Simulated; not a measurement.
System: C2HO2, charge 0, multiplicity 2. It need not be the lowest isomer of its formula. 
Structure (B3LYP-D3(BJ)/def2-TZVP minimum search):
```
C
O 1 1.2508
C 1 1.3885 2 119.55
O 3 1.1520 2 148.82 1 180.00
H 1 1.0969 2 125.21 3 180.00
```
Charge 0, spin multiplicity 2.

Computed values are from the program. Cores are frozen in the correlated levels unless marked. UHF or UKS for open shells. Spin-orbit coupling is left out. No relativistic terms. Basis-set limits of correlation are two-point, X^-3; Hartree-Fock from the larger set. [CCSD(T)-MP2]/basis is that difference in the basis named.

- atomisation energy De: 537.8 kcal/mol at RI-MP2/CBS(aug-cc-pVTZ,aug-cc-pVQZ)+[CCSD(T)-MP2]/aug-cc-pVTZ
- total energy: -226.9515 Eh at RI-MP2/CBS(aug-cc-pVTZ,aug-cc-pVQZ)+[CCSD(T)-MP2]/aug-cc-pVTZ
- dipole moment: 2.65 D at CCSD(T)/aug-cc-pVDZ
- T1 diagnostic: 0.030 at CCSD/aug-cc-pVTZ
